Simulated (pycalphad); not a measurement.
An equivalent pycalphad script:

```python
from pycalphad import Database, equilibrium, calculate, variables as v
import numpy as np
db = Database('COST507.tdb')
comps = ['W', 'AL', 'VA']
phases = ['AL12W', 'AL2W', 'AL4W', 'AL5W', 'AL77W23', 'AL7W3', 'BCC_A2', 'FCC_A1', 'LIQUID']
eq = equilibrium(db, comps, phases, {v.X('AL'): 0.0862, v.T: np.arange(3050, 499, -75), v.P: 101325, v.N: 1}, output=['HM', 'SM'])
```

Computed with pycalphad from the COST 507 light-alloy database (1999), at 1 atm. No gas phase is included, though pure Al would boil below 3050 K. The database dates from 1999; later assessments differ in places, in temperatures and in the compounds included. Amounts are mole fractions of atoms. Diffusion is slow at the low end, where real alloys seldom reach equilibrium.

Results at three of the temperatures:

```
T = 2600.00 K, P = 101325 Pa, N = 1 mol of atoms
G = -175896 J/mol, H = 68487 J/mol, S = 93.99 J/(mol K)  (SER reference)
chemical potentials (J/mol): W -174248, Al -193371
phase             fraction       x(W)      x(Al)
BCC_A2              0.9526     0.9426     0.0574
LIQUID              0.0474     0.3357     0.6643
```

```
T = 1850.00 K, P = 101325 Pa, N = 1 mol of atoms
G = -109663 J/mol, H = 42654 J/mol, S = 82.33 J/(mol K)  (SER reference)
chemical potentials (J/mol): W -108778, Al -119044
phase             fraction       x(W)      x(Al)
BCC_A2              1.0000     0.9138     0.0862
```

```
T = 1250.00 K, P = 101325 Pa, N = 1 mol of atoms
G = -63570 J/mol, H = 24830 J/mol, S = 70.72 J/(mol K)  (SER reference)
chemical potentials (J/mol): W -62888, Al -70804
phase             fraction       x(W)      x(Al)
BCC_A2              1.0000     0.9138     0.0862
```

Changes of the phase set, refined by bisection:

```
T (K)   phases above  phases below
------  ------------  ------------
2047.5  bcc + liquid           bcc
1071.5           bcc    AL4W + bcc
```

Database names, with the compositions (at.%) that they take in these runs: AL4W: Al 80 W 20. BCC_A2 is bcc.
